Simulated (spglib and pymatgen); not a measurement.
Space group Amm2 (No. 38); a = 8.5784 Å, b = 5.3246 Å, c = 9.1274 Å, α = β = γ = 90.00°

```
atom  site  symmetry       x       y       z
----  ----  --------  ------  ------  ------
Lu      4c       .m.  0.3027  0.0000  0.3327
Lu      4c       .m.  0.1762  0.0000  0.6689
Al      4c       .m.  0.2382  0.0000  0.9956
Al      4e       m..  0.5000  0.2544  0.0885
Fe      2b       mm2  0.5000  0.5000  0.3357
Fe      4d       m..  0.0000  0.2342  0.4099
Fe      2a       mm2  0.0000  0.0000  0.1733
```

Q: List all atoms of the conventional cell.

A: 24 atoms, in fractional coordinates:

| atom | x | y | z |
|---|---|---|---|
| Lu | 0.3027 | 0.0000 | 0.3327 |
| Lu | 0.3027 | 0.5000 | 0.8327 |
| Lu | 0.6973 | 0.0000 | 0.3327 |
| Lu | 0.6973 | 0.5000 | 0.8327 |
| Lu | 0.1762 | 0.0000 | 0.6689 |
| Lu | 0.1762 | 0.5000 | 0.1689 |
| Lu | 0.8238 | 0.0000 | 0.6689 |
| Lu | 0.8238 | 0.5000 | 0.1689 |
| Al | 0.2382 | 0.0000 | 0.9956 |
| Al | 0.2382 | 0.5000 | 0.4956 |
| Al | 0.7618 | 0.0000 | 0.9956 |
| Al | 0.7618 | 0.5000 | 0.4956 |
| Al | 0.5000 | 0.2456 | 0.5885 |
| Al | 0.5000 | 0.2544 | 0.0885 |
| Al | 0.5000 | 0.7456 | 0.0885 |
| Al | 0.5000 | 0.7544 | 0.5885 |
| Fe | 0.5000 | 0.0000 | 0.8357 |
| Fe | 0.5000 | 0.5000 | 0.3357 |
| Fe | 0.0000 | 0.2342 | 0.4099 |
| Fe | 0.0000 | 0.2658 | 0.9099 |
| Fe | 0.0000 | 0.7342 | 0.9099 |
| Fe | 0.0000 | 0.7658 | 0.4099 |
| Fe | 0.0000 | 0.0000 | 0.1733 |
| Fe | 0.0000 | 0.5000 | 0.6733 |

Structure: Materials Project mp-1222488, relaxed with DFT. Analysis: spglib and pymatgen, 0.01 Å.
